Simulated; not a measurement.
A self-consistent single point of WSi₂ (P1, 3 atoms in the cell) with the unnamed code.

Computed with PBE, PAW files (plane waves; the unnamed code).

```
CELL_PARAMETERS angstrom
     -1.60500     1.60500     3.91500
      1.60500    -1.60500     3.91500
      1.60500     1.60500    -3.91500
ATOMIC_POSITIONS crystal
  Si 0.66829 0.68369 0.03630
  Si 0.32939 0.30651 0.94111
  W  0.00232 0.00981 0.02260
```

Reference input (self-consistent single point, DFT, PBE, plane waves, PAW files): basis.ecutwfc = 420 eV; kpoints.mp_grid.grid = 8 8 10; hamiltonian.xc = pbe; hamiltonian.pseudopotentials = {kind: paw} (the program's default PAW files); scf.occupations.method = methfessel_paxton; scf.occupations.width = 0.1 eV. This run's input differs from it in these lines:

Input for the unnamed code:
```diff
@@ -11,3 +11,3 @@
 basis:
-  ecutwfc: 420.0 eV
+  ecutwfc: 250.0 eV
 kpoints:
```

Log, with long lists cut:

```
SCF iter   1: F=—  HF=-11658.166547 eV  |F-HF|=—  |Δ(HF+E_count)|=         —  Δρ=5.24e-2  dr2=1.11e0  ethr=3.10e-3  ⟨swp⟩=5.5  Hψ=28694  notcnv=0
all-band conjugate gradients solve this SCF's bands
preconditioner: auto → Kerker (q_TF=auto, 2.466 Å⁻¹)
SCF iter   2: F=—  HF=-11657.895342 eV  |F-HF|=—  |Δ(HF+E_count)|=   2.71e-1  S|Δr|=    0.00e0  Δρ=2.81e-2  dr2=2.64e-1  ethr=3.10e-3  ⟨swp⟩=2.5  Hψ=10158  notcnv=0
   [... lines left out ...]
SCF iter   5: F=—  HF=-11657.806819 eV  |F-HF|=—  |Δ(HF+E_count)|=   1.63e-5  S|Δr|=    0.00e0  Δρ=9.03e-5  dr2=3.51e-6  ethr=5.73e-7  ⟨swp⟩=2.6  Hψ=7668  notcnv=0  defer=1
SCF iter   6: F=—  HF=-11657.806712 eV  |F-HF|=—  |Δ(HF+E_count)|=   1.07e-4  S|Δr|=    0.00e0  Δρ=1.75e-5  dr2=1.24e-7  ethr=1.59e-8  ⟨swp⟩=2.3  Hψ=6760  notcnv=0  defer=1
SCF iter   7: F=-11657.806712 eV  HF=-11657.806712 eV  |F-HF|=3.30e-9  |Δ(HF+E_count)|=   1.63e-8  S|Δr|=    0.00e0  Δρ=2.90e-6  dr2=4.91e-9  ethr=4.55e-10  ⟨swp⟩=5.1  Hψ=21053  notcnv=0
SCF 1 converged in 7 iterations: F = -11657.806712 eV  dr2 = 4.91e-9
Stability not checked (fill_not_monotonic)
Free energy (F): -11657.806712 eV
Internal energy: -11657.806731 eV  (E = F + TS)
E sigma→0 (E₀):  -11657.806717 eV
Entropy (-TS):   0.000019 eV (0.006 meV/atom)
Fermi energy:    16.572683 eV
--- Forces (eV/Å), atoms counted from 1 ---
  atom   1  Si    -0.65694057    -0.27487354     1.22780306
  atom   2  Si     1.88060503     0.94852568    -2.42746090
  atom   3  W     -1.22366790    -0.67365272     1.19966217
--- Stress (GPa, compression-positive) ---
        8.637743       2.752360      -3.821720
        2.752360      10.184453      -1.887597
       -3.821721      -1.887598      11.263441
  P = ⅓ Tr σ = 10.0285 GPa (100.285 kbar)
  The stress holds the Pulay correction. Without it, at fixed plane waves, as pw.x and ABINIT print it: P = -0.2973 GPa
```

The run converged in 7 iterations. Against the reference run the free energy goes up by 117 meV/atom, the pressure goes from 9.77 to 10.03 GPa and the largest force goes from 3.252 to 3.214 eV/Å.

The starting cell has typed, rounded lattice constants, without a prior relaxation at this level. Its atoms were displaced at random from the sites of space group no. 139. Spin polarisation is off. Forces in this geometry exceed 1 eV/Å. The unnamed code's pressure includes its estimate of the finite-basis (Pulay) stress. Without the estimate this run gives -0.30 GPa. The cutoff lies below the one recommended for these files.
